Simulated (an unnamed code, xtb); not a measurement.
One start, two levels: Al(Me)3(NH3), start shape: seesaw, trans C/N.

```xyz
17

Al     0.4590    -0.2930     0.0426
C     -1.1398    -0.7321     1.1764
H     -2.1036    -0.7427     0.6570
H     -1.2570    -0.0215     2.0006
H     -1.0487    -1.7147     1.6492
C      0.3530     1.1844    -1.3135
H     -0.6062     1.7127    -1.2873
H      0.4995     0.8799    -2.3560
H      1.1131     1.9491    -1.1232
C     -0.1614    -1.6082    -1.3418
H     -1.1380    -2.0306    -1.0832
H      0.5150    -2.4651    -1.4261
H     -0.2698    -1.2147    -2.3576
N      1.1165     1.1007     1.5096
H      1.8564     0.7002     2.0773
H      0.3427     1.3551     2.1152
H      1.4692     1.9405     1.0611
```
Charge 0, spin multiplicity 1.

With GFN2-xTB in xtb the first stationary point (minimum) lies 41.8 kcal/mol below the start; the intended bonds are there, in a shape that is four-coordinate with largest angles of 118° and 118°; point group C3v.

### Question
What does B3LYP (VWN5)/def2-TZVP, restricted as run in the unnamed code give from the same start?

### Answer
The same connectivity: the first stationary point (minimum) lies 58.2 kcal/mol below the start; the intended bonds are there, in a shape that is four-coordinate with largest angles of 117° and 117°; point group C3v.
Bonds (Å): Al1–C2 1.989, Al1–C6 1.989, Al1–C10 1.989, Al1–N14 2.103, C2–H3 1.096, C2–H4 1.096, C2–H5 1.096, C6–H7 1.096, C6–H8 1.096, C6–H9 1.096, C10–H11 1.096, C10–H12 1.096, C10–H13 1.096, N14–H15 1.016 (the first ones only); angles (°): C2–Al1–C6 117.0, C2–Al1–C10 117.0, C2–Al1–N14 100.0, C6–Al1–C10 117.0, C6–Al1–N14 100.0, C10–Al1–N14 100.0, Al1–C2–H3 110.8, Al1–C2–H4 113.2, Al1–C2–H5 113.2, H3–C2–H4 106.0, H3–C2–H5 106.0, H4–C2–H5 107.1, Al1–C6–H7 110.8, Al1–C6–H8 113.2 (the first ones only).  Bonds are judged by distance (1.2 times the sum of covalent radii, 1.32 for bridging hydrogen, 1.5 where pieces are held stiffly; atoms across a flat four-ring of two O, N, S or halogen bridges, and doubly bridged s-block atoms, are not joined).
